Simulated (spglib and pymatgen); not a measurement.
```
CsEr(MoO4)2
1.0
    6.04971     0.00000     0.00000
   -3.02486     5.23920     0.00000
    0.00000     0.00000     8.23393
Cs Er Mo O
1 1 2 8
Direct
  0.00000   0.00000   0.00000
  0.00000   0.00000   0.50000
  0.33333   0.66667   0.26487
  0.66667   0.33333   0.73513
  0.16962   0.83038   0.33522
  0.83038   0.16962   0.66478
  0.16962   0.33924   0.33522
  0.83038   0.66076   0.66478
  0.66076   0.83038   0.33522
  0.33924   0.16962   0.66478
  0.33333   0.66667   0.05180
  0.66667   0.33333   0.94820
```

### Question
Give the reciprocal lattice vectors (with 2π) and the volume of the Brillouin zone.

### Answer
rows in 1/Å:
```
1.0386  0.5996  0.0000
0.0000  1.1993  0.0000
0.0000  0.0000  0.7631
```

Zone volume 0.9505 Å⁻³.

### Question
How many irreducible k-points remain of a Γ-centred 4×4×3 mesh, with time reversal?

### Answer
9 of 48.

Coordinates from mp-1213682 of the Materials Project (computed, not measured). Analysis: spglib and pymatgen, 0.01 Å.
